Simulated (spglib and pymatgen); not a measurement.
Total pair distribution g(r) of the ideal crystal, all pairs weighted alike, broadened by a Gaussian of σ = 0.08 Å:

```
r (Å) | g(r)
      2.6 |  0.00
      2.7 |  0.02
      2.8 | ## 0.68
      2.9 | ################## 5.07
      3.0 | ############################## 8.59
      3.1 | ########### 3.26
      3.2 | # 0.27
      3.3 |  0.01
      3.4 |  0.01
      3.5 | # 0.28
      3.6 | ###### 1.69
      3.7 | ######## 2.16
      3.8 | ## 0.58
      3.9 |  0.03
      4.0 |  0.00
      4.1 |  0.00
      4.2 |  0.00
      4.3 |  0.00
      4.4 |  0.00
      4.5 |  0.07
      4.6 | ### 0.88
      4.7 | ######### 2.67
      4.8 | ###### 1.82
      4.9 | # 0.29
      5.0 | # 0.37
      5.1 | ######## 2.36
      5.2 | ############ 3.34
      5.3 | #### 1.02
      5.4 |  0.07
      5.5 |  0.00
      5.6 |  0.00
      5.7 |  0.01
      5.8 | ## 0.45
      5.9 | ############ 3.34
      6.0 | #################### 5.59
```

### Question
To which candidate does the pair distribution belong?
A) TmAs, Fm-3m (No. 225), a = b = c = 5.7260 Å, α = β = γ = 90.00°
B) TmHg, Pm-3m (No. 221), a = b = c = 3.6444 Å, α = β = γ = 90.00°
C) TmMg, Pm-3m (No. 221), a = b = c = 3.7470 Å, α = β = γ = 90.00°
D) TmAu2, I4/mmm (No. 139), a = b = 3.6693 Å, c = 8.9397 Å, α = β = γ = 90.00°

### Answer
D, TmAu2, I4/mmm (No. 139), a = b = 3.6693 Å, c = 8.9397 Å, α = β = γ = 90.00°

Other candidates: TmAs, DFT-relaxed, Materials Project mp-1101; TmHg, DFT-relaxed, Materials Project mp-11475; TmMg, DFT-relaxed, Materials Project mp-1505.

The structure is the DFT-relaxed one (GGA, GGA+U or r2SCAN) of Materials Project entry mp-560. Analysis: spglib and pymatgen, 0.01 Å.
